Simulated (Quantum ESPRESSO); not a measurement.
Input and output of a self-consistent single point for a (100) slab of PbS (cut from a parent of space group no. 225; 4 atoms in the cell) (Quantum ESPRESSO).

Level of theory: PBEsol, GBRV 1.5 ultrasoft (PBESOL) pseudopotentials (plane waves; Quantum ESPRESSO).

```xyz
4
Lattice="4.1792 0.0000 0.0000 0.0000 4.1792 0.0000 0.0000 0.0000 16.9552" Properties=species:S:1:pos:R:3 pbc="T T T"
Pb     0.0000     0.0000     9.9552
Pb    -2.0896     2.0896     7.0000
S      0.0000     0.0000     7.0000
S     -2.0896     2.0896     9.9552
```

Reference input (self-consistent single point, DFT, PBEsol, plane waves, GBRV 1.5 ultrasoft (PBESOL) pseudopotentials): ecutwfc = 40 Ry; ecutrho = 200 Ry; occupations = smearing; smearing = fd; degauss = 0.00147 Ry; mixing_mode = local-TF; potentials = {Pb: pb_pbesol_v1.uspp.F.UPF, S: s_pbesol_v1.4.uspp.F.UPF}; K_POINTS = automatic 4 4 1 0 0 0; conv_thr = 1e-09 Ry; mixing_beta = 0.3. This run's input differs from it in these lines:

```diff
@@ -13,4 +13,4 @@
  ntyp = 2
- ecutwfc = 40
- ecutrho = 200
+ ecutwfc = 80
+ ecutrho = 400
  occupations = 'smearing'
```

Output (repeated stretches shortened):

```
     Self-consistent Calculation

     iteration #  1     ecut=    80.00 Ry     beta= 0.30

     Threshold (ethr) on eigenvalues was too large:
     Diagonalizing with lowered threshold

     negative rho (up, down):  3.076E-02 0.000E+00

     total energy              =    -375.95334101 Ry
     estimated scf accuracy    <       0.32269645 Ry

     iteration #  2     ecut=    80.00 Ry     beta= 0.30

     negative rho (up, down):  2.813E-02 0.000E+00

     total energy              =    -375.88244345 Ry
     estimated scf accuracy    <       0.17921151 Ry

     iteration #  3     ecut=    80.00 Ry     beta= 0.30

     negative rho (up, down):  2.972E-02 0.000E+00

     total energy              =    -375.91237927 Ry
     estimated scf accuracy    <       0.01423032 Ry

   [... 16 blocks of this kind left out ...]

     iteration # 20     ecut=    80.00 Ry     beta= 0.30

     negative rho (up, down):  3.051E-02 0.000E+00

     total energy              =    -375.91217043 Ry
     estimated scf accuracy    <          1.7E-09 Ry

     iteration # 21     ecut=    80.00 Ry     beta= 0.30

     negative rho (up, down):  3.052E-02 0.000E+00
     End of self-consistent calculation

     the Fermi energy is     0.7661 ev

!    total energy              =    -375.91217041 Ry
     estimated scf accuracy    <          5.9E-10 Ry
     smearing contrib. (-TS)   =      -0.00000000 Ry
     internal energy E=F+TS    =    -375.91217041 Ry

     convergence has been achieved in  21 iterations

     negative rho (up, down):  3.052E-02 0.000E+00

     Forces acting on atoms (cartesian axes, Ry/au):

     atom    1 type  1   force =     0.00000000    0.00000000   -0.02773429
     atom    2 type  1   force =     0.00000000    0.00000000    0.02773429
     atom    3 type  2   force =     0.00000000    0.00000000    0.02988489
     atom    4 type  2   force =     0.00000000    0.00000000   -0.02988489

     Total force =     0.057659     Total SCF correction =     0.000031

     negative rho (up, down):  3.052E-02 0.000E+00
          total   stress  (Ry/bohr**3)                   (kbar)     P=      -12.50
  -0.00004693   0.00000000   0.00000000           -6.90        0.00        0.00
   0.00000000  -0.00004693   0.00000000            0.00       -6.90        0.00
   0.00000000   0.00000000  -0.00016102            0.00        0.00      -23.69

   JOB DONE.
```

The run converged in 21 iterations. Against the reference run the free energy goes down by 5.1 meV/atom, the largest force stays at 0.768 eV/Å and the gap on the mesh stays at 1.445 eV.

The starting cell has typed, rounded lattice constants, without a prior relaxation at this level. The slab is cut from that crystal, and its faces are unrelaxed. Its lattice was rescaled by up to half a per cent. Spin-orbit coupling is off. Spin polarisation is off, though cut faces can carry moments; a gap of a slab can lie between surface states.

Cost on one core of a shared machine: roughly 7 min.
